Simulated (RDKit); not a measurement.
Job for RDKit: UFF on C5H12 (SMILES CCC(C)C), a point of a torsion scan.

```python
from rdkit import Chem
from rdkit.Chem import AllChem, rdDetermineBonds

blocks = [
'''17

C     1.64446383    0.80285922    0.08240897
C     0.69975047    0.22024434    1.12829476
C    -0.60946029   -0.35810806    0.56618479
C    -0.39486764   -1.75476953   -0.01482050
C    -1.26789723    0.56025789   -0.45932550
H     2.57651213    1.10493034    0.55558443
H     1.87876405    0.06854437   -0.68475083
H     1.20945372    1.67696727   -0.39375182
H     0.45262794    1.01204100    1.84082765
H     1.21599995   -0.56635813    1.68249819
H    -1.29906461   -0.46112427    1.41392672
H     0.29934726   -1.72240273   -0.85162446
H    -1.33676623   -2.16567643   -0.37215104
H     0.00741523   -2.42648726    0.74006482
H    -0.68365111    0.60263295   -1.37474732
H    -1.37046939    1.56765663   -0.06184427
H    -2.25997129    0.18958295   -0.70879291
''',
]
mol = None
for b in blocks:
    f = Chem.MolFromXYZBlock(b)
    rdDetermineBonds.DetermineBonds(f, charge=0)
    mol = f if mol is None else Chem.CombineMols(mol, f)
Chem.SanitizeMol(mol)
print(Chem.MolToSmiles(Chem.RemoveHs(mol)))
ff = AllChem.UFFGetMoleculeForceField(mol, vdwThresh=100.0, ignoreInterfragInteractions=False)
e = ff.CalcEnergy()
print(f'UFF energy {e:.6f} kcal/mol')
```

It printed:

```
CCC(C)C
UFF energy 8.893790 kcal/mol
```

The run finished.

Cost: roughly 0.03 core-seconds.
